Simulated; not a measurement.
# Ga2O2 monolayer in a perpendicular field, part 2 of 2

Aim: how the Ga2O2 monolayer screens a field along its normal, and what the field does to its bands. A positive field points along +c.

Plane-wave DFT, PBE-D3(BJ), built-in PAW.

So far. Step 2 (Relaxation): The lattice constant a goes from 2.980 to 3.083 Å.

### 3. Atoms held, field 0

A sawtooth potential applies the field, turning back in the middle of the vacuum. With the dipole correction the typed value is the field outside the slab. The induced dipole is small, so the SCF threshold is tight.

The cell differs from the one that the last finished run ended in (c 39.200 → 21.970 Å).

input.yaml reads:

```yaml
crystal:
  lattice:
    - [3.0828468385, 0.0, 0.0]
    - [-1.5414234193, 2.6698236781, 0.0]
    - [0.0, 0.0, 21.9697791689]
  atoms:
    - { symbol: O, position: [0.3333333333, 0.6666666667, 0.4096536397] }
    - { symbol: Ga, position: [0.0, 0.0, 0.4432933455] }
    - { symbol: Ga, position: [0.0, 0.0, 0.5567066545] }
    - { symbol: O, position: [0.3333333333, 0.6666666667, 0.5903463603] }
kpoints:
  mp_grid: { grid: [18, 18, 1] }
  band_path:
    path: [[0, 0, 0], [0.5, 0, 0], [0.33333333, 0.33333333, 0], [0, 0, 0]]
    npoints: 16
hamiltonian:
  xc: pbe
  dispersion: d3bj
scf:
  occupations: { method: fermi_dirac, width: 0.02585 }
  convergence: { dr2_threshold: 1.0e-10 }
efield:
  axis: 3
  dipole_correction: true
  ramp_position: 0.97
  ramp_width: 0.06
  amplitude: 0
output:
  dos: { projected: true, e_range: [-6, 5] }
  write_potential: true
  write_density: true
  volumetric_format: npy
  elf: true
```

On the command line:

```sh
$ dft run input.yaml --threads 2 --pin off --max-ram 3072MiB --backend cpu --events-out ev --progress --plain --runs-dir out
```

Numbers of over 12 decimals in the logs are rounded to 6 here.

The program printed:

```text
[...]
Crystal: 4 atoms, lattice volume = 180.826 Å³
Basis set: ecut = 420 eV, 3505 PW (Γ)
Bands: 23, of which v1, the nominal top of the filled ones, is band 19 counted from 1 (18 counted from 0)
Symmetry: 6 space group operations
k-points: 37 of 324 (time reversal used)
[...]
SCF iter   1: F=—  HF=-8702.244712 eV  |F-HF|=—  |Δ(HF+E_count)|=         —  Δρ=4.36e-3  dr2=4.17e-2  ethr=1.77e-3  p=0.000 e·Å  D=6.98e-14 V/Å  ΔV_dip=-0.00 eV  dr2_dipole=4.13e-8  V_vac-E_F(+/−)=6.00/6.00 eV  ⟨swp⟩=7.3  Hψ=4557  notcnv=0
efield: sawtooth ramp at fractional position 0.9700 (set: `efield.ramp_position`, or a place that a band, a saddle search or an elastic batch's reference lends), width 0.0600; the density the first Hamiltonian is built on has a dipole p = 0.000 e·Å; the dipole correction subtracts the counter field D = 6.98e-14 V/Å, which shifts the + side's vacuum level by -0.00 eV against the − side's; the planar-averaged density in the ramp window peaks in size at 6.6e-6 e/Å³
[...]
SCF iter   2: F=—  HF=-8702.244704 eV  |F-HF|=—  |Δ(HF+E_count)|=   8.21e-6  Δρ=4.32e-3  dr2=3.77e-2  ethr=1.10e-4  p=-0.000 e·Å  D=-1.44e-4 V/Å  ΔV_dip=0.00 eV  dr2_dipole=5.46e-7  V_vac-E_F(+/−)=5.97/5.97 eV  ⟨swp⟩=3.2  Hψ=2152  notcnv=0
[...]
SCF iter  11: F=-8702.237421 eV  HF=-8702.237421 eV  |F-HF|=2.18e-11  |Δ(HF+E_count)|=  2.00e-11  Δρ=1.22e-7  dr2=2.58e-11  ethr=1.00e-12  p=-0.000 e·Å  D=-5.01e-7 V/Å  ΔV_dip=0.00 eV  dr2_dipole=1.21e-12  V_vac-E_F(+/−)=6.09/6.09 eV  ⟨swp⟩=4.7  Hψ=2482  notcnv=0
SCF 1 converged in 11 iterations: F = -8702.237421 eV  dr2 = 2.58e-11
[...]
NSCF: frozen V_eff on 49 k-points
efield: sawtooth ramp at fractional position 0.9700 (kept from the solve that this one continues, or follows in the run), width 0.0600; the density the first Hamiltonian is built on has a dipole p = -0.000 e·Å; the dipole correction subtracts the counter field D = -5.01e-7 V/Å, which shifts the + side's vacuum level by +0.00 eV against the − side's; the planar-averaged density in the ramp window peaks in size at 9.0e-6 e/Å³
[...]
SCF converged after 11 iterations
Free energy (F): -8702.237421 eV
[...]
Internal energy: -8702.237421 eV  (E = F + TS)
E sigma→0 (E₀):  -8702.237421 eV
Fermi energy:    -1.936974 eV
Dipole field:    D = 0.000001 V/Å  (p = 0.000001 e·Å, saw-weighted, corrected)
Work function:   Φ+ = 6.0929 eV   Φ− = 6.0928 eV
Levels:          The Fermi level and band energies are counted from a zero that moves with the ramp; work functions are not
[...]
--- Band table (eV; the first three rows and the last of 37) ---
  k-point 0: bands = [... 15 lower, -4.7749, -4.7366, -4.7366, -3.4077, -1.1355, 1.7862, 3.8845, 3.9319]
  k-point 1: bands = [... 15 lower, -4.9098, -4.8104, -4.7695, -3.3370, -0.9473, 1.9129, 3.9391, 3.9990]
  k-point 2: bands = [... 15 lower, -5.2880, -4.9120, -4.8629, -3.1980, -0.4797, 2.2506, 4.1003, 4.2005]
  k-point 36: bands = [... 15 lower, -7.4252, -5.3383, -4.8930, -2.8395, 0.9059, 2.8737, 3.8906, 5.1285]
```

Elapsed: 16 s, on 2 threads of Arm Neoverse V1, shared host; peak memory 0.46 GiB; 31 s of CPU time.

This step gave:

```yaml
gap_on_the_k_mesh: 1.704 eV
dipole_along_the_normal: 1.05e-6 e·Å
gap_along_the_path: 1.704 eV
smallest_direct_gap_along_the_path: 2.272 eV
ionisation_energy_upper_face: 6.995 eV
electron_affinity_upper_face: 5.291 eV
gap_the_smaller_of_path_and_mesh: 1.704 eV
```

Running mean over a fixed 2.8 Å (it still follows the layers) of the planar mean; the ramp of the sawtooth is left out. Electron's electrostatic potential energy less the Fermi level against z:

```csv
z (Å),electron's electrostatic potential energy less the Fermi level (eV)
3.0,6.09
3.5,6.09
4.0,6.09
4.5,6.09
5.0,6.09
5.5,6.09
6.0,6.08
6.5,6.04
7.0,5.76
7.5,4.22
8.0,1.29
8.5,-1.40
9.0,-3.49
9.5,-4.53
10.0,-4.75
10.5,-4.24
11.0,-3.72
11.5,-4.28
12.0,-4.77
12.5,-4.49
13.0,-3.39
13.5,-1.25
14.0,1.47
14.5,4.38
15.0,5.79
15.5,6.04
16.0,6.08
16.5,6.09
17.0,6.09
17.5,6.09
18.0,6.09
18.5,6.09
19.0,6.09
```

The density of states has structure finer than the step of the table below, so its rows give means over 0.2 eV, whole bins alone (the curve runs from -6 to 2.79 eV). Peaks (eV: height): -4.57: 6.49, -3.85: 7.16, -3.60: 11.7, -3.38: 7.66, -3.13: 6.97, -0.93: 16.2.

The density of states by energy, zero at the Fermi level of the run, which the smearing sets inside the gap; means over each step:

```
energy (eV)  density of states (states/eV a cell)
       -5.8                                 0.624
       -5.6                                 0.693
       -5.4                                 0.985
       -5.2                                  1.11
       -5.0                                  1.25
       -4.8                                  1.43
       -4.6                                  4.58
       -4.4                                  2.70
       -4.2                                  2.72
       -4.0                                  3.50
       -3.8                                  4.85
       -3.6                                  5.17
       -3.4                                  3.68
       -3.2                                  5.16
       -3.0                                  4.19
       -2.8                                 0.530
       -2.6                                     0
       -2.4                                     0
       -2.2                                     0
       -2.0                                     0
       -1.8                                     0
       -1.6                                     0
       -1.4                                 0.322
       -1.2                                  1.58
       -1.0                                  7.69
       -0.8                               0.00496
       -0.6                                     0
       -0.4                                     0
       -0.2                                     0
        0.0                                     0
        0.2                                     0
        0.4                                     0
        0.6                                     0
        0.8                                0.0264
        1.0                                 0.131
        1.2                                 0.143
        1.4                                 0.160
        1.6                                 0.174
        1.8                                 0.192
        2.0                                 0.376
        2.2                                 0.816
        2.4                                 0.930
        2.6                                  1.03
```

Projected DOS per atom over height of the atomic layer and energy from the Fermi level. Layers: O Ga Ga O from below.

Values in states/eV, 22 rows by 4 columns, each cell a mean:
```
0.17 0.33 0.33 0.17
0.13 0.24 0.24 0.13
0.04 0.06 0.06 0.04
0.03 0.05 0.05 0.03
0.02 0.04 0.04 0.02
0.00 0.00 0.00 0.00
0.00 0.00 0.00 0.00
0.00 0.00 0.00 0.00
0.00 0.00 0.00 0.00
1.21 1.04 1.04 1.21
0.14 0.05 0.05 0.14
0.00 0.00 0.00 0.00
0.00 0.00 0.00 0.00
0.02 0.00 0.00 0.02
1.69 0.13 0.13 1.69
1.89 0.25 0.25 1.89
1.99 0.40 0.40 1.99
1.06 0.31 0.31 1.06
1.20 0.46 0.46 1.20
0.46 0.17 0.17 0.46
0.33 0.14 0.14 0.33
0.20 0.09 0.09 0.20
```
Columns: height of the atomic layer (Å) from 9 to 13.0 (not evenly spaced); rows upwards: energy from the Fermi level (eV) from -5.96 to 2.77.

The electronic bands at the labelled points (eV, zero at the Fermi level of the run, which the smearing sets inside the gap):

| point | band 16 | band 17 | band 18 | band 19 | band 20 | band 21 | band 22 | band 23 |
| --- | --- | --- | --- | --- | --- | --- | --- | --- |
| Γ | -2.84 | -2.80 | -2.80 | -1.47 | 0.80 | 3.72 | 5.82 | 5.87 |
| halfway | -3.55 | -3.41 | -3.32 | -0.99 | 2.97 | 4.53 | 6.27 | 6.80 |
| M | -3.94 | -3.81 | -3.13 | -1.18 | 2.01 | 4.70 | 5.82 | 7.52 |
| halfway | -4.63 | -3.65 | -3.03 | -1.05 | 2.50 | 5.36 | 6.22 | 6.33 |
| K | -5.49 | -3.40 | -2.96 | -0.90 | 2.84 | 4.81 | 5.83 | 7.07 |
| halfway | -3.87 | -3.78 | -3.41 | -0.93 | 3.51 | 4.78 | 5.99 | 7.14 |
| Γ | -2.84 | -2.80 | -2.80 | -1.47 | 0.80 | 3.72 | 5.82 | 5.87 |

ELF in the ca plane at fractional y = 0.667, with atoms of O within 0.2 Å of it. It is the smooth field of the valence electrons, not physical close to the nuclei.

Values, 5 rows by 16 columns, each cell a mean:
```
0.00 0.00 0.00 0.00 0.00 0.00 0.01 0.10 0.19 0.43 0.35 0.17 0.08 0.01 0.00 0.00
0.00 0.00 0.00 0.00 0.00 0.00 0.09 0.38 0.28 0.32 0.28 0.33 0.33 0.06 0.00 0.00
0.00 0.00 0.00 0.00 0.00 0.02 0.36 0.76 0.62 0.11 0.17 0.68 0.76 0.25 0.01 0.00
0.00 0.00 0.00 0.00 0.00 0.03 0.42 0.74 0.64 0.10 0.17 0.66 0.79 0.29 0.01 0.00
0.00 0.00 0.00 0.00 0.00 0.01 0.19 0.60 0.42 0.24 0.22 0.51 0.54 0.12 0.00 0.00
```
Columns run along c (16.0 Å, from fractional 0.06 to 0.79 of the cell), rows up along a (3.1 Å). Atoms in or near the plane, at fractional coordinates: O at (0.41, 0.33), O at (0.59, 0.33).

Valence density in the ca plane at fractional y = 0.667, with atoms of O within 0.2 Å of it. It is the smooth field of the valence electrons, not physical close to the nuclei.

Values in e/Å³, 5 rows by 16 columns, each cell a mean:
```
0.0 0.0 0.0 0.0 0.0 0.0 0.0 0.1 0.4 0.2 0.3 0.3 0.1 0.0 0.0 0.0
0.0 0.0 0.0 0.0 0.0 0.0 0.0 0.3 0.4 0.2 0.2 0.4 0.2 0.0 0.0 0.0
0.0 0.0 0.0 0.0 0.0 0.0 0.1 2.2 1.6 0.1 0.1 2.4 1.4 0.0 0.0 0.0
0.0 0.0 0.0 0.0 0.0 0.0 0.1 3.3 2.3 0.1 0.1 3.4 2.1 0.0 0.0 0.0
0.0 0.0 0.0 0.0 0.0 0.0 0.0 0.6 0.6 0.1 0.2 0.7 0.4 0.0 0.0 0.0
```
Columns run along c (16.0 Å, from fractional 0.06 to 0.79 of the cell), rows up along a (3.1 Å). Atoms in or near the plane, at fractional coordinates: O at (0.41, 0.33), O at (0.59, 0.33).

Electrostatic potential energy in the ca plane at fractional y = 0.667, with atoms of O within 0.2 Å of it. With pseudopotentials it is smooth inside the atoms' cores, unlike the true potential.

Ten even steps from '0' (-36 eV) to '9' (4 eV), each cell a mean:
```
99999999999999999999986557888656789999999999
99999999999999999999986557888655789999999999
99999999999999999999987778888777889999999999
99999999999999999999734788998886359999999999
99999999999999999998200589999971006999999999
99999999999999999998100489999971005999999999
99999999999999999999623788998885248999999999
99999999999999999999987778888777889999999999
```
Columns run along c (16.0 Å, from fractional 0.06 to 0.79 of the cell; values clipped at the 3rd and 97th percentile), rows up along a (3.1 Å). Atoms in or near the plane, at fractional coordinates: O at (0.41, 0.33), O at (0.59, 0.33).

The gap is 1.70 eV, with the valence edge 7.00 eV and the conduction edge 5.29 eV under the upper vacuum level.

### 4. Single point, field 0.1 V/Å

input.yaml, as its differences from that of step 3:

```diff
@@ -26,5 +26,4 @@
   ramp_width: 0.06
-  amplitude: 0
+  amplitude: 0.1
 output:
-  dos: { projected: true, e_range: [-6, 5] }
   write_potential: true
@@ -32,2 +31 @@
   volumetric_format: npy
-  elf: true
```

The program printed:

```text
[...]
Crystal: 4 atoms, lattice volume = 180.826 Å³
Basis set: ecut = 420 eV, 3505 PW (Γ)
Bands: 23, of which v1, the nominal top of the filled ones, is band 19 counted from 1 (18 counted from 0)
Symmetry: 6 space group operations
k-points: 37 of 324 (time reversal used)
[...]
--- Band table (eV; the first three rows and the last of 37) ---
  k-point 0: bands = [... 15 lower, -4.7853, -4.7268, -4.7268, -3.4081, -1.1359, 1.7848, 3.5921, 4.1504]
  k-point 1: bands = [... 15 lower, -4.9004, -4.8204, -4.7602, -3.3374, -0.9477, 1.9114, 3.6551, 4.2075]
  k-point 2: bands = [... 15 lower, -5.2827, -4.9208, -4.8548, -3.1983, -0.4802, 2.2485, 3.8428, 4.3775]
  k-point 36: bands = [... 15 lower, -7.4243, -5.3402, -4.8918, -2.8398, 0.9056, 2.8733, 3.8902, 5.1282]
[key lines of the parts left out:]
SCF converged after 15 iterations
Free energy (F): -8702.238538 eV
Fermi energy:    -1.937310 eV
Dipole field:    D = 0.022361 V/Å  (p = 0.022346 e·Å, saw-weighted, corrected)
```

The job ended after 18 s (2 threads; peak memory 0.45 GiB; 35 s of CPU time).

The dipole is 0.0223 e·Å, and the gap 1.704 eV.

### 5. Atoms held, field -0.1 V/Å

input.yaml, as its differences from that of step 4:

```diff
@@ -26,3 +26,3 @@
   ramp_width: 0.06
-  amplitude: 0.1
+  amplitude: -0.1
 output:
```

The program printed:

```text
[...]
Crystal: 4 atoms, lattice volume = 180.826 Å³
Basis set: ecut = 420 eV, 3505 PW (Γ)
Bands: 23, of which v1, the nominal top of the filled ones, is band 19 counted from 1 (18 counted from 0)
Symmetry: 6 space group operations
k-points: 37 of 324 (time reversal used)
[...]
--- Band table (eV; the first three rows and the last of 37) ---
  k-point 0: bands = [... 15 lower, -4.7853, -4.7268, -4.7268, -3.4081, -1.1359, 1.7848, 3.5921, 4.1504]
  k-point 1: bands = [... 15 lower, -4.9004, -4.8204, -4.7602, -3.3374, -0.9477, 1.9114, 3.6551, 4.2075]
  k-point 2: bands = [... 15 lower, -5.2827, -4.9208, -4.8548, -3.1983, -0.4802, 2.2485, 3.8428, 4.3775]
  k-point 36: bands = [... 15 lower, -7.4243, -5.3402, -4.8918, -2.8398, 0.9056, 2.8733, 3.8902, 5.1282]
[key lines of the parts left out:]
SCF converged after 15 iterations
Free energy (F): -8702.238538 eV
Fermi energy:    -1.937311 eV
Dipole field:    D = -0.022361 V/Å  (p = -0.022346 e·Å, saw-weighted, corrected)
```

Wall time 20 s (2 threads); peak memory 0.45 GiB; 38 s of CPU time.

The dipole is -0.0223 e·Å, and the gap 1.704 eV.

### 6. Response, atoms held

This step: plane-wave DFT, PBE-D3(BJ), built-in PAW; response to a field along the normal, atoms held.

The dipoles give the slope, and the difference of two potentials shows where the field is screened.

This step gave:

| Item | Value |
| --- | --- |
| equivalent conductor thickness p/(ε₀AE) | 4.913 Å |
| distance between the outer atoms | 3.970 Å |

Dipole of the cell against applied field:

```
applied field (V/Å)  dipole of the cell (e·Å)
            -0.1000                   -0.0223
             0.0000                    1.1e-6
             0.1000                    0.0223
```

Local field over the applied field, running mean. From the potentials at -0.1 and 0.1 V/Å; running mean over 2.5 Å. Table of local field over applied field by z:

```csv
z (Å),local field over applied field
4.5,1.000
5.0,0.999
5.5,0.997
6.0,0.990
6.5,0.967
7.0,0.908
7.5,0.790
8.0,0.638
8.5,0.466
9.0,0.318
9.5,0.199
10.0,0.128
10.5,0.105
11.0,0.113
11.5,0.105
12.0,0.130
12.5,0.205
13.0,0.326
13.5,0.476
14.0,0.648
14.5,0.799
15.0,0.913
15.5,0.969
16.0,0.990
16.5,0.997
17.0,0.999
17.5,1.000
```

Electrons, planar mean, per unit field. Induced electron density against z:

z (Å), induced electron density (e/Å³ per V/Å) and a bar from the least value:
```
     4.10    0.00000 ###############
     4.54    0.00000 ###############
     4.83    0.00000 ###############
     5.27    0.00001 ###############
     5.57    0.00001 ###############
     6.01    0.00004 ###############
     6.30    0.00009 ###############
     6.74    0.00024 ################
     7.03    0.00046 #################
     7.47    0.00117 ####################
     7.76    0.00203 #######################
     8.20    0.00361 ##############################
     8.49    0.00335 #############################
     8.93    0.00101 ###################
     9.37    0.00143 #####################
     9.67   -0.00078 ############
    10.11   -0.00012 ##############
    10.40    0.00113 ####################
    10.84    0.00059 #################
    11.13   -0.00059 #############
    11.57   -0.00113 ##########
    11.86    0.00012 ################
    12.30    0.00078 ##################
    12.60   -0.00143 #########
    13.04   -0.00101 ###########
    13.47   -0.00335 #
    13.77   -0.00361 
    14.21   -0.00203 #######
    14.50   -0.00117 ##########
    14.94   -0.00046 #############
    15.23   -0.00024 ##############
    15.67   -0.00009 ###############
    15.96   -0.00004 ###############
    16.40   -0.00001 ###############
    16.70   -0.00001 ###############
    17.14    0.00000 ###############
    17.43    0.00000 ###############
    17.87    0.00000 ###############
```

The smaller of the gaps on the path and on the k-mesh, counted as 0 under 0.03 eV. The gap stays at 1.70 eV for applied field from -0.1 to 0.1 V/Å.

By hand: between -0.1 and 0.1 V/Å the dipole changes by 0.04469 e·Å, a slope of 0.2235 e·Å²/V. A perfect conductor of thickness t has p = ε₀AEt, so t = 180.95 × 0.2235 / 8.231 = 4.91 Å (e/ε₀ = 180.95 V·Å, A in Å²).

The induced dipole is that of a conductor 4.91 Å thick.

### 7. What came out

```json
{"gap without field": "1.70 eV", "ionisation energy, upper face": "7.00 eV", "electron affinity, upper face": "5.29 eV", "equivalent conductor thickness, atoms held": "4.91 Å"}
```

The induced dipole equals that of a perfect conductor 4.91 Å thick, while the outer atoms lie 3.97 Å apart; an out-of-plane ε follows only once a thickness t is chosen, by 1 − 1/ε = 4.91 Å / t. The gap stays within 0.01 eV of 1.70 eV over the fields run, up to 0.1 V/Å in size. Semilocal functionals give gaps that are too small, and excitons are not included. Spin-orbit coupling is left out.

[Logs are printed without paths, hosts, clocks, repeated set-up lines and the standing remarks that a program may print on its own settings, such as how far it seeks lower states.]

[Hosts, paths, dates, database ids (printed as entryN), source tags and the programs' standing remarks are cut or masked in the printed files.]

[Maps of the electrostatic potential energy from the program leave out the sawtooth potential of an applied field or a dipole correction, so their vacuum need not be flat; planar profiles and work functions include it.]

[The density of states shown here was stored with 400 of the rows of the run's finer table, so its peaks can read low, often by over a quarter, or be missed, and its means over a window can be off by a tenth or more.]
